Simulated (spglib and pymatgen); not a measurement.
Space group P6₃/mmc (No. 194); a = b = 5.0022 Å, c = 16.1920 Å, α = β = 90.00°, γ = 120.00°

```csv
atom,site,symmetry,x,y,z
Hf,4e,3m.,0.0000,0.0000,0.0946
Hf,4f,3m.,0.6667,0.3333,0.1562
Cr,6g,.2/m.,0.5000,0.5000,0.5000
Cr,4f,3m.,0.3333,0.6667,0.1231
Cr,6h,mm2,0.1650,0.3300,0.2500
```

Expand the sites to the full conventional cell.

24 atoms, in fractional coordinates:

| atom | x | y | z |
|---|---|---|---|
| Hf | 0.0000 | 0.0000 | 0.0946 |
| Hf | 0.0000 | 0.0000 | 0.4054 |
| Hf | 0.0000 | 0.0000 | 0.5946 |
| Hf | 0.0000 | 0.0000 | 0.9054 |
| Hf | 0.3333 | 0.6667 | 0.6562 |
| Hf | 0.3333 | 0.6667 | 0.8438 |
| Hf | 0.6667 | 0.3333 | 0.1562 |
| Hf | 0.6667 | 0.3333 | 0.3438 |
| Cr | 0.0000 | 0.5000 | 0.0000 |
| Cr | 0.0000 | 0.5000 | 0.5000 |
| Cr | 0.5000 | 0.0000 | 0.0000 |
| Cr | 0.5000 | 0.0000 | 0.5000 |
| Cr | 0.5000 | 0.5000 | 0.0000 |
| Cr | 0.5000 | 0.5000 | 0.5000 |
| Cr | 0.3333 | 0.6667 | 0.1231 |
| Cr | 0.3333 | 0.6667 | 0.3769 |
| Cr | 0.6667 | 0.3333 | 0.6231 |
| Cr | 0.6667 | 0.3333 | 0.8769 |
| Cr | 0.1650 | 0.3300 | 0.2500 |
| Cr | 0.1650 | 0.8350 | 0.2500 |
| Cr | 0.3300 | 0.1650 | 0.7500 |
| Cr | 0.6700 | 0.8350 | 0.2500 |
| Cr | 0.8350 | 0.1650 | 0.7500 |
| Cr | 0.8350 | 0.6700 | 0.7500 |

Coordinates from mp-973904 of the Materials Project (computed, not measured). (spglib and pymatgen; tolerance 0.01 Å.)
